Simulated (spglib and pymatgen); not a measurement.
```cif
data_HgTl
_chemical_formula_sum 'Tl1 Hg1'
_space_group_name_H-M_alt 'Pm-3m'
_space_group_IT_number 221
_space_group_name_Hall '-P 4 2 3'
_cell_length_a 3.84461
_cell_length_b 3.84461
_cell_length_c 3.84461
_cell_angle_alpha 90.000
_cell_angle_beta 90.000
_cell_angle_gamma 90.000
loop_
_atom_site_label
_atom_site_type_symbol
_atom_site_symmetry_multiplicity
_atom_site_Wyckoff_symbol
_atom_site_fract_x
_atom_site_fract_y
_atom_site_fract_z
_atom_site_occupancy
Tl1 Tl 1 b 0.50000 0.50000 0.50000 1
Hg1 Hg 1 a 0.00000 0.00000 0.00000 1
```

**Question.** Do the factor-group analysis of the Γ-point phonons.

**Answer.** Point group m-3m, 2 atoms in the primitive cell, 6 modes. Γ = 2T1u. Acoustic: T1u. IR active: T1u. Raman active: none. Silent: none. (Labels as in phonopy's character tables, standard setting.)

Coordinates from mp-11473 of the Materials Project (computed, not measured). (spglib and pymatgen; tolerance 0.01 Å.)
